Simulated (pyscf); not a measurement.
`[SiH3][S][SiH3]` + `[IH]` → `[SiH3][I]` + `[SiH3][SH]` (four-centre exchange; singlet surface; S–Si, H–I broken, I–Si, H–S formed). Structures and frequencies: ωB97X-D3(BJ)/def2-SVP in PySCF. Rate constants from transition-state theory, ωB97M-D3(BJ)/def2-TZVP energies (ideal gas, 1 atm, RRHO with modes under 100 cm⁻¹ raised to 100, one conformer, R ln 2 for chiral ones without a mode under 150 cm⁻¹; no tunnelling), k in cm³ molecule⁻¹ s⁻¹.

| T (K) | 1000/T | log10 k |
|---|---|---|
| 298 | 3.354 | -32.21 |
| 600 | 1.667 | -22.60 |
| 900 | 1.111 | ? |
| 1200 | 0.833 | -17.52 |

### Question
Fit an Arrhenius line to the three values, give the activation energy, and predict k at 900 K.

### Answer
Least squares gives log10 k = -12.78 − 5.81 × 1000/T, so Ea = 5.81 × ln 10 × 1.987 = 26.6 kcal/mol, against an electronic barrier of 23.3. At 900 K the line gives -19.24; the computed value is -19.27 (ΔG‡ = 56.1 kcal/mol), close to the line. On the product side the descent ends in a complex (not fully relaxed), 4.1 kcal/mol under the separated species and 29.2 kcal/mol under the saddle at ωB97X-D3(BJ)/def2-TZVP. At ωB97X-D3(BJ)/def2-TZVP the barrier from the zero used here is 19.2 kcal/mol. One saddle was located; it need not be the lowest between these sides. Elements past Kr carry the def2 core potentials, without spin-orbit coupling.
